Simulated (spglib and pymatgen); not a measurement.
Space group Pnma (No. 62); a = 7.323 Å, b = 4.596 Å, c = 7.846 Å, α = 90.00°, β = 90.00°, γ = 90.00°

```
atom  site  symmetry       x       y       z
----  ----  --------  ------  ------  ------
Sm      4c       .m.  0.0122  0.2500  0.7005
Sb      4c       .m.  0.1902  0.2500  0.0905
Rh      4c       .m.  0.3061  0.2500  0.4175
```

Question: Expand the sites to the full conventional cell.

Answer: 12 atoms, in fractional coordinates:

| atom | x | y | z |
|---|---|---|---|
| Sm | 0.0122 | 0.2500 | 0.7005 |
| Sm | 0.4878 | 0.7500 | 0.2005 |
| Sm | 0.5122 | 0.2500 | 0.7995 |
| Sm | 0.9878 | 0.7500 | 0.2995 |
| Sb | 0.1902 | 0.2500 | 0.0905 |
| Sb | 0.3098 | 0.7500 | 0.5905 |
| Sb | 0.6902 | 0.2500 | 0.4095 |
| Sb | 0.8098 | 0.7500 | 0.9095 |
| Rh | 0.1939 | 0.7500 | 0.9175 |
| Rh | 0.3061 | 0.2500 | 0.4175 |
| Rh | 0.6939 | 0.7500 | 0.5825 |
| Rh | 0.8061 | 0.2500 | 0.0825 |

Structure: Materials Project mp-1208896, relaxed with DFT. Worked out with spglib and pymatgen to 0.01 Å.
